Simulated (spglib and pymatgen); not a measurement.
**YbPb in P4/mmm**

Space group P4/mmm (No. 123); a = b = 3.565 Å, c = 4.582 Å, α = β = γ = 90.00°

```json
[
 {"atom": "Yb", "site": "1d", "symmetry": "4/mmm", "x": "0.5000", "y": "0.5000", "z": "0.5000"},
 {"atom": "Pb", "site": "1a", "symmetry": "4/mmm", "x": "0.0000", "y": "0.0000", "z": "0.0000"}
]
```

The cell is strained by +2 % along [010]; perpendicular directions and fractional coordinates are kept.

**Question.** Which space group has the crystal after this change?

**Answer.** Orthorhombic, point group mmm (order 8, from 16), Pearson symbol oP2. Sites in one of the equivalent settings:

Space group Pmmm (No. 47); a = 3.5649 Å, b = 3.6362 Å, c = 4.5820 Å, α = β = γ = 90.00°

```tsv
atom	site	symmetry	x	y	z
Yb	1h	mmm	0.5000	0.5000	0.5000
Pb	1a	mmm	0.0000	0.0000	0.0000
```

Coordinates from mp-2673 of the Materials Project (computed, not measured). Worked out with spglib and pymatgen to 0.01 Å.
